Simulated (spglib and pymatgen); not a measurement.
Simulated powder pattern, Cu Kα1, λ = 1.54056 Å (kinematic, ideal powder, no thermal factors, no anomalous dispersion; the 14 strongest lines at most, above 1 %, up to 2θ = 90°):

```tsv
2θ (°)	I/Imax (%)
22.83	37
33.33	30
40.78	100
46.63	17
47.85	32
53.64	17
58.51	13
69.03	21
69.99	10
74.70	6.8
79.76	5.8
82.49	13
84.29	25
88.34	11
```

Q: Pick the candidate that matches the pattern.
A) VPt3, I4/mmm (No. 139), a = b = 3.8695 Å, c = 7.8941 Å, α = β = γ = 90.00°
B) V3Si, Pm-3n (No. 223), a = b = c = 4.6837 Å, α = β = γ = 90.00°
C) VPt, P4/mmm (No. 123), a = b = 2.6863 Å, c = 3.8926 Å, α = β = γ = 90.00°
D) VPt3, Pm-3m (No. 221), a = b = c = 3.9012 Å, α = β = γ = 90.00°

A: C, VPt, P4/mmm (No. 123), a = b = 2.6863 Å, c = 3.8926 Å, α = β = γ = 90.00°

Other candidates: VPt3, DFT-relaxed, Materials Project mp-2705; VPt3, DFT-relaxed, Materials Project mp-372; V3Si, DFT-relaxed, Materials Project mp-2567.

Structure: Materials Project mp-2678, relaxed with DFT. By spglib and pymatgen, symprec 0.01 Å.
